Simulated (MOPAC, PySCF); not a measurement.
Precursor series W Cl-CH3. Gas-phase values, no solvent. One relaxed conformer stands for each flexible species; it need not be the lowest.

Quantity: redistribution energy (mixed species minus the weighted end members), in kcal/mol. Semi-empirical values (MOPAC) are differences of heats of formation.

Level 1: TPSSh-D3(BJ)/def2-TZVP // PBE-D3(BJ)/def2-SVP (PySCF)
Level 2: B3LYP/6-31G* (LANL2DZ on W) // PBE-D3(BJ)/def2-SVP (PySCF)
Level 3: PBE/6-31G* (LANL2DZ on W) // PBE-D3(BJ)/def2-SVP (PySCF)
Level 4: PM6 // PBE-D3(BJ)/def2-SVP (MOPAC)

```json
[
 {"species": "2 of 6 Cl replaced by CH3: [W(Cl)4(CH3)2]", "level 1": "…", "level 2": "-9.74", "level 3": "-5.86", "level 4": "…"},
 {"species": "1 of 6 Cl replaced by CH3: [W(Cl)5(CH3)]", "level 1": "…", "level 2": "-2.48", "level 3": "-0.41", "level 4": "-2.36"},
 {"species": "5 of 6 Cl replaced by CH3: [W(Cl)(CH3)5]", "level 1": "-7.87", "level 2": "…", "level 3": "-8.27", "level 4": "-0.98"},
 {"species": "3 of 6 Cl replaced by CH3: [W(Cl)3(CH3)3]", "level 1": "-9.22", "level 2": "-13.4", "level 3": "…", "level 4": "7.15"},
 {"species": "4 of 6 Cl replaced by CH3: [W(Cl)2(CH3)4]", "level 1": "-8.46", "level 2": "-13.3", "level 3": "-9.16", "level 4": "-8.55"}
]
```

Q: Some entries are withheld; supply them.

A: 
- 2 of 6 Cl replaced by CH3: [W(Cl)4(CH3)2], level 1: -5.24
- 2 of 6 Cl replaced by CH3: [W(Cl)4(CH3)2], level 4: 3.19
- 1 of 6 Cl replaced by CH3: [W(Cl)5(CH3)], level 1: 0.82
- 5 of 6 Cl replaced by CH3: [W(Cl)(CH3)5], level 2: -10.5
- 3 of 6 Cl replaced by CH3: [W(Cl)3(CH3)3], level 3: -9.24
